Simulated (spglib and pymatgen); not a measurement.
Space group C2/m (No. 12); a = 17.779 Å, b = 17.980 Å, c = 6.231 Å, α = γ = 90.00°, β = 96.08°

```csv
atom,site,symmetry,x,y,z
W,8j,1,0.3334,0.1064,0.4332
W,4g,2,0.0000,0.1064,0.0000
Cl,8j,1,0.4122,0.0942,0.1724
Cl,8j,1,0.0923,0.3087,0.3775
Cl,4i,m,0.0753,0.0000,0.8652
Cl,8j,1,0.4231,0.3090,0.1349
Cl,8j,1,0.0755,0.0939,0.3144
Cl,4i,m,0.2602,0.0000,0.2469
Cl,8j,1,0.2587,0.1913,0.2446
Cl,8j,1,0.2457,0.4061,0.3066
Cl,4i,m,0.0934,0.5000,0.3810
```

Primitive lattice vectors (Å):
```
 8.8894  -8.9902   0.0000
 8.8894   8.9902   0.0000
-0.6596   0.0000   6.1963
```

Task: Give the reciprocal lattice vectors (with 2π) and the volume of the Brillouin zone.

Result: rows in 1/Å:
```
 0.3534  -0.3494   0.0376
 0.3534   0.3494   0.0376
 0.0000   0.0000   1.0140
```

Zone volume 0.2505 Å⁻³.

Task: How many irreducible k-points remain of a Γ-centred 4×4×6 mesh, with time reversal?

Result: 34 of 96.

The structure is the DFT-relaxed one (GGA, GGA+U or r2SCAN) of Materials Project entry mp-27160. (spglib and pymatgen; tolerance 0.01 Å.)
